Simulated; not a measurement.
Defect migration in Sr2SnS4 (Ama2): Sr vacancy, charge state -2. Level of theory: PBE, PAW (plane waves to 420 eV).

The input:

Input for a build of the program from before 0.2:
```yaml
crystal:
  lattice:
    - [10.11594177, 0.0, 0.0]
    - [0.0, 10.52894455, 0.0]
    - [0.0, 0.0, 14.63802382]
  atoms:
    - { symbol: Sr, position: [0.5017676, 0.0045914, 0.3901662] }
    - { symbol: Sr, position: [0.4983516, 0.007328, 0.9037939] }
    - { symbol: Sr, position: [-0.0006549, 0.0053716, 0.3900191] }
    - { symbol: Sr, position: [0.001286, 0.0070313, 0.9044382] }
    - { symbol: Sr, position: [0.7500551, 0.1915393, 0.6641811] }
    - { symbol: Sr, position: [0.2506039, 0.7910107, 0.1638711] }
    - { symbol: Sr, position: [0.2490362, 0.8110015, 0.6639873] }
    - { symbol: Sn, position: [0.7498525, 0.7792991, 0.1619906] }
    - { symbol: Sn, position: [0.7501051, 0.7846128, 0.6600725] }
    - { symbol: Sn, position: [0.2499615, 0.2138607, 0.1562443] }
    - { symbol: Sn, position: [0.250214, 0.2195104, 0.6602286] }
    - { symbol: S, position: [0.5426047, 0.2881278, 0.3238245] }
    - { symbol: S, position: [0.5578044, 0.2776489, 0.8120299] }
    - { symbol: S, position: [0.4456886, 0.7232774, 0.3180282] }
    - { symbol: S, position: [0.4446559, 0.7268294, 0.8129194] }
    - { symbol: S, position: [0.957774, 0.2885878, 0.3239616] }
    - { symbol: S, position: [0.9428187, 0.2778698, 0.8123294] }
    - { symbol: S, position: [0.0547476, 0.7235816, 0.3178994] }
    - { symbol: S, position: [0.054688, 0.7265478, 0.813303] }
    - { symbol: S, position: [0.7505352, 0.9248104, 0.287589] }
    - { symbol: S, position: [0.7500982, 0.9468904, 0.7774073] }
    - { symbol: S, position: [0.2504837, 0.0465503, 0.2694118] }
    - { symbol: S, position: [0.2498119, 0.0567267, 0.777057] }
    - { symbol: S, position: [0.2503036, 0.4217815, 0.2302528] }
    - { symbol: S, position: [0.2503216, 0.4279529, 0.7325443] }
    - { symbol: S, position: [0.7498995, 0.5726106, 0.2366576] }
    - { symbol: S, position: [0.7496818, 0.5815031, 0.7380381] }
    - { symbol: Sr, position: [0.5144517, 0.4733828, 0.1447194] }
    - { symbol: Sr, position: [0.5030433, 0.4995847, 0.6455524] }
    - { symbol: Sr, position: [-0.0142878, 0.4739018, 0.144931] }
    - { symbol: Sr, position: [-0.0027647, 0.4989823, 0.6461468] }
    - { symbol: Sr, position: [0.751181, 0.6884263, 0.4148122] }
    - { symbol: Sr, position: [0.7497259, 0.7078291, 0.9142198] }
    - { symbol: Sr, position: [0.2504746, 0.3126164, 0.4116843] }
    - { symbol: Sr, position: [0.2487521, 0.3142341, 0.9096943] }
    - { symbol: Sn, position: [0.7503822, 0.2850432, 0.4035027] }
    - { symbol: Sn, position: [0.7499746, 0.2812211, 0.9148768] }
    - { symbol: Sn, position: [0.2501623, 0.7229924, 0.411829] }
    - { symbol: Sn, position: [0.2497923, 0.7189097, 0.9090905] }
    - { symbol: S, position: [0.5529826, 0.7765177, 0.0670954] }
    - { symbol: S, position: [0.5543441, 0.7777615, 0.5652178] }
    - { symbol: S, position: [0.4356004, 0.2194755, 0.0535426] }
    - { symbol: S, position: [0.4451448, 0.2226147, 0.5653964] }
    - { symbol: S, position: [0.9467334, 0.7767701, 0.0670957] }
    - { symbol: S, position: [0.9472111, 0.7777157, 0.5662837] }
    - { symbol: S, position: [0.063637, 0.2191477, 0.054171] }
    - { symbol: S, position: [0.0553725, 0.2226975, 0.5654637] }
    - { symbol: S, position: [0.7502043, 0.4626776, 0.0141799] }
    - { symbol: S, position: [0.7502438, 0.4413538, 0.5276957] }
    - { symbol: S, position: [0.2500225, 0.5552311, 0.0243883] }
    - { symbol: S, position: [0.2499244, 0.5565086, 0.5260387] }
    - { symbol: S, position: [0.2502405, 0.9296179, 0.4860898] }
    - { symbol: S, position: [0.2499054, 0.9195467, 0.9895658] }
    - { symbol: S, position: [0.7505249, 0.0815147, 0.4840704] }
    - { symbol: S, position: [0.7471775, 0.0807934, 0.9923348] }
  symmetry: { detect: false }
basis:
  ecutwfc: 420
  ecutrho_ratio: 4
  xc_grid: 2
kpoints:
  mp_grid: { grid: [1, 1, 1] }
hamiltonian:
  xc: pbe
  dispersion: none
  pseudopotentials: { kind: paw }
total_charge: -2
scf:
  occupations: { method: fermi_dirac, width: 0.01 }
  n_bands: 247
  lower_state_search: "off"
relax:
  f_tol: 0.025
  max_steps: 70
  adjacent_minimum: "off"
  escape_saddle: false
output:
  forces: true
```

What the program printed (shortened: later set-up and iteration lines, positions, band rows cut):

```
Relaxation: its limit of steps is 70 (relax.max_steps)
WARN dft: RAYON_NUM_THREADS=4 ignored (pool sized by the plan → 4); use --threads N
Pseudopotentials: kind: paw
Pseudopotential: Sr, paw, valence charge 10
Pseudopotential: Sn, paw, valence charge 14
Pseudopotential: S, paw, valence charge 6
Functional definition: PBE
Crystal: 55 atoms, lattice volume = 1559.099 Å³
Basis set: ecut = 420 eV, 30515 PW (Γ), exchange–correlation on 144×144×200 points (8 copies of the dense FFT grid, shifted against one another)
Bands: 247, of which v1, the nominal top of the filled ones, is band 228 counted from 1 (227 counted from 0)
Symmetry: 1 space group operations
k-points: 1
Initial density: superposition of atomic densities (neutral atoms scaled as one to the charged cell's electrons …
Initial wavefunctions: pseudopotential atomic-orbital guess
Eigensolver: davidson (1 slots, one band per worker (no LLC map))
Functional: x = pbe(κ = 0.804, μ = 0.2195149727645171), c = pbe(β = 0.06672455060314922)
SCF iter   1: F=—  HF=-130284.808448 eV  |F-HF|=—  |Δ(HF+E_count)|=         —  Δρ=4.92e-3  dr2=7.34e-1  ethr=1.77e-3  ⟨swp⟩=8.0  Hψ=1251  notcnv=0  defer=5
all-band conjugate gradients solve this SCF's bands
preconditioner: auto → Resta (q_TF=auto, 2.223 Å⁻¹)
SCF iter   2: F=—  HF=-130284.553542 eV  |F-HF|=—  |Δ(HF+E_count)|=   2.55e-1  Δρ=1.91e-3  dr2=1.01e-1  ethr=1.61e-4  ⟨swp⟩=3.0  Hψ=533  notcnv=0  defer=11
SCF iter   3: F=—  HF=-130284.513633 eV  |F-HF|=—  |Δ(HF+E_count)|=   3.99e-2  Δρ=4.89e-4  dr2=7.30e-3  ethr=2.21e-5  ⟨swp⟩=3.0  Hψ=465  notcnv=0  defer=11
SCF iter   4: F=—  HF=-130284.513771 eV  |F-HF|=—  |Δ(HF+E_count)|=   1.38e-4  Δρ=1.70e-4  dr2=9.41e-4  ethr=1.60e-6  ⟨swp⟩=2.0  Hψ=417  notcnv=0  defer=11
SCF iter   5: F=—  HF=-130284.513910 eV  |F-HF|=—  |Δ(HF+E_count)|=   1.39e-4  Δρ=6.46e-5  dr2=1.59e-4  ethr=2.06e-7  ⟨swp⟩=2.0  Hψ=444  notcnv=0  defer=11
SCF iter   6: F=—  HF=-130284.514003 eV  |F-HF|=—  |Δ(HF+E_count)|=   9.31e-5  Δρ=2.41e-5  dr2=2.10e-5  ethr=3.48e-8  ⟨swp⟩=2.0  Hψ=339  notcnv=0  defer=11
SCF iter   7: F=-130284.514030 eV  HF=-130284.514028 eV  |F-HF|=2.35e-6  |Δ(HF+E_count)|=   2.48e-5  Δρ=9.28e-6  dr2=3.25e-6  ethr=3.43e-9  ⟨swp⟩=4.0  Hψ=796  notcnv=0
SCF 1 converged in 7 iterations: F = -130284.514030 eV  dr2 = 3.25e-6
relax step   1: F+E_penalty+E_count = -130284.51403032 eV  Δ(F+E_penalty+E_count) = +0.000e0 eV  max|allowed force component| = 4.599e-1 eV/Å  Δτ_max = 0.0000 Å  (7 SCF iters, dr2 threshold 1.56e-5 eV, accepted)
density extrapolation: transplant  |δρ|_rms = 2.558e-2 e/Å³  SAD shift = 1.247e-1 e/Å³
SCF 2 converged in 6 iterations: F = -130284.632325 eV  dr2 = 1.11e-5
relax step   2: F+E_penalty+E_count = -130284.63232540 eV  Δ(F+E_penalty+E_count) = -1.183e-1 eV  max|allowed force component| = 5.145e-1 eV/Å  Δτ_max = 0.1919 Å  (6 SCF iters, dr2 threshold 1.32e-5 eV, accepted)
density extrapolation: transplant  |δρ|_rms = 2.566e-2 e/Å³  SAD shift = 5.039e-2 e/Å³
SCF 3 converged in 5 iterations: F = -130284.750692 eV  dr2 = 1.08e-5
relax step   3: F+E_penalty+E_count = -130284.75069169 eV  Δ(F+E_penalty+E_count) = -1.184e-1 eV  max|allowed force component| = 6.499e-2 eV/Å  Δτ_max = 0.0868 Å  (5 SCF iters, dr2 threshold 1.65e-5 eV, accepted)
density extrapolation: transplant  |δρ|_rms = 2.565e-2 e/Å³  SAD shift = 2.695e-2 e/Å³
SCF 4 converged in 7 iterations: F = -130284.768574 eV  dr2 = 7.06e-8
relax step   4: F+E_penalty+E_count = -130284.76857416 eV  Δ(F+E_penalty+E_count) = -1.788e-2 eV  max|allowed force component| = 4.010e-2 eV/Å  Δτ_max = 0.0532 Å  (7 SCF iters, accepted)
density extrapolation: transplant  |δρ|_rms = 2.567e-2 e/Å³  SAD shift = 1.328e-2 e/Å³
SCF 5 converged in 7 iterations: F = -130284.770481 eV  dr2 = 1.31e-8
relax step   5: F+E_penalty+E_count = -130284.77048063 eV  Δ(F+E_penalty+E_count) = -1.906e-3 eV  max|allowed force component| = 1.647e-2 eV/Å  Δτ_max = 0.0265 Å  (7 SCF iters, accepted)
SCF converged after 7 iterations
Free energy (F): -130284.770481 eV
Harris-Foulkes:  -130284.770481 eV  (|F-HF|=5.59e-9)
Internal energy: -130284.770481 eV  (E = F + TS)
E sigma→0 (E₀):  -130284.770481 eV
Fermi energy:    6.046662 eV
--- Per-component energies (eV) ---
  E_band       = -2956.007476
  E_kinetic    = 8609.030569
  E_local      = -26567.772795  (includes V_loc(G=0)·N_el)
  E_nonlocal   = 3694.348162
  E_hartree    = 10501.086595
  E_xc         = -8783.214017
  E_vxc        = -6018.881679  (∫ρ·V_xc dr)
  E_paw        = -92762.043179  (= ΣΔE_a)
  E_vpaw       = -3674.904851  (= ΣTr[D̂ρ^β])
  E_aug_tail   = 0.000034  (compensation charges beyond the density's cutoff)
  E_ewald      = -24976.205849
  E_smearing   = -0.000000  (= −TS)
  E_closure    = 0.000000  (closes the sum)
  E_deformation_potential = -24.384092  (in the stress; not in F)
  Σ components = -130284.770481   (vs F -130284.770481, Δ=0.00e0)
  [band-id]    e_kinetic+e_local+e_nonlocal+2·e_hartree+e_vxc+e_vpaw+e_augmentation_tail = -2956.007371   (vs E_band -2956.007476, Δ=1.05e-4)
--- Forces (eV/Å), atoms counted from 1 ---
  atom   1  Sr     0.00416268    -0.00263106    -0.00184991
  atom   2  Sr     0.00450522    -0.00520456    -0.00048297
  atom   3  Sr    -0.00415195    -0.00322825    -0.00172038
  atom   4  Sr    -0.00445885    -0.00563368    -0.00025779
  atom   5  Sr     0.00025920    -0.00154166    -0.01151498
  atom   6  Sr    -0.00013351    -0.00674179     0.00788156
  atom   7  Sr     0.00083775    -0.00091396    -0.00051718
  atom   8  Sn    -0.00006405     0.00404447     0.01145048
  atom   9  Sn     0.00018649    -0.00568687    -0.01555311
  atom  10  Sn    -0.00014840     0.00415450     0.00903146
  atom  11  Sn     0.00001602    -0.00233240    -0.01646766
  atom  12  S     -0.00626061     0.00119698     0.00042899
  atom  13  S      0.00337031     0.00358670     0.00250804
  atom  14  S      0.00293055     0.00198083     0.00039973
  atom  15  S      0.00135899     0.00358819     0.00092463
  atom  16  S      0.00631799     0.00107586     0.00056875
  atom  17  S     -0.00358273     0.00363926     0.00250932
  atom  18  S     -0.00301750     0.00157171     0.00044255
  atom  19  S     -0.00119235     0.00374014     0.00003594
  atom  20  S      0.00020535     0.00436437    -0.00420953
  atom  21  S      0.00024696     0.00151857     0.01224834
  atom  22  S     -0.00006964    -0.00109386    -0.00217090
  atom  23  S      0.00030019     0.00222866     0.00213151
  atom  24  S      0.00000273    -0.00078264     0.00039084
  atom  25  S     -0.00006891     0.00045423     0.00446740
  atom  26  S      0.00000765    -0.01320121    -0.00254167
  atom  27  S      0.00007684    -0.00223784    -0.00046700
  atom  28  Sr    -0.00183305     0.00337032     0.00591773
  atom  29  Sr    -0.00195830     0.00256652    -0.00402411
  atom  30  Sr     0.00182705     0.00294100     0.00583886
  atom  31  Sr     0.00209793     0.00291971    -0.00393099
  atom  32  Sr    -0.00053377     0.00037301    -0.00023129
  atom  33  Sr     0.00005504    -0.00098268     0.00528743
  atom  34  Sr    -0.00037195     0.00325651    -0.00397584
  atom  35  Sr     0.00041814     0.00586900     0.00334775
  atom  36  Sn     0.00001651    -0.00082144    -0.00743508
  atom  37  Sn    -0.00011098    -0.01072688     0.00581155
  atom  38  Sn     0.00012360     0.00128101    -0.00980994
  atom  39  Sn     0.00006580    -0.00551915     0.00538528
  atom  40  S     -0.00484193     0.00028497    -0.00671119
  atom  41  S      0.00111350     0.00000344     0.00578328
  atom  42  S      0.00400050    -0.00426119    -0.00837428
  atom  43  S      0.00099505     0.00173397     0.00538807
  atom  44  S      0.00533099     0.00006182    -0.00672030
  atom  45  S     -0.00229731     0.00045992     0.00499619
  atom  46  S     -0.00400488    -0.00385335    -0.00850414
  atom  47  S     -0.00076841     0.00164344     0.00550146
  atom  48  S     -0.00022757    -0.00323758    -0.00441099
  atom  49  S     -0.00026288     0.00165876     0.01220665
  atom  50  S     -0.00009886    -0.00003731    -0.00270294
  atom  51  S     -0.00016543    -0.00053876     0.00601453
  atom  52  S      0.00005868     0.00701398    -0.00013035
  atom  53  S     -0.00024522     0.00077403    -0.00374705
  atom  54  S     -0.00015695    -0.00382267     0.00816620
  atom  55  S      0.00014032     0.01169578    -0.00666624
  max |Σ_I F_I| component: 6.33e-5 eV/Å
--- Band table ---
  band table: none
--- Relaxed structure (5 steps of the walk, 5 accepted, 0 SCFs on fresh bases) ---
  F+E_penalty+E_count = -130284.77048063 eV   max|allowed force component| = 1.647e-2 eV/Å
```
